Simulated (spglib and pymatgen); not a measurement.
```
CELL_PARAMETERS angstrom
      2.27844    -9.62941     0.00000
      2.27844     9.62941     0.00000
      0.00000     0.00000     4.63263
ATOMIC_POSITIONS crystal
  La 0.89139 0.10861 0.75000
  La 0.10861 0.89139 0.25000
  Sn 0.25108 0.74892 0.75000
  Sn 0.74892 0.25108 0.25000
  Sn 0.54193 0.45807 0.75000
  Sn 0.45807 0.54193 0.25000
  Pd 0.67695 0.32305 0.75000
  Pd 0.32305 0.67695 0.25000
```

### Question
Give the reciprocal lattice vectors (with 2π) and the volume of the Brillouin zone.

### Answer
rows in 1/Å:
```
 1.3788  -0.3262   0.0000
 1.3788   0.3262   0.0000
 0.0000   0.0000   1.3563
```

Zone volume 1.220 Å⁻³.

### Question
Reduce the Γ-centred 10×10×10 Monkhorst–Pack mesh by symmetry and time reversal: how many points are left?

### Answer
186 of 1000.

Coordinates from mp-978016 of the Materials Project (computed, not measured). Worked out with spglib and pymatgen to 0.01 Å.
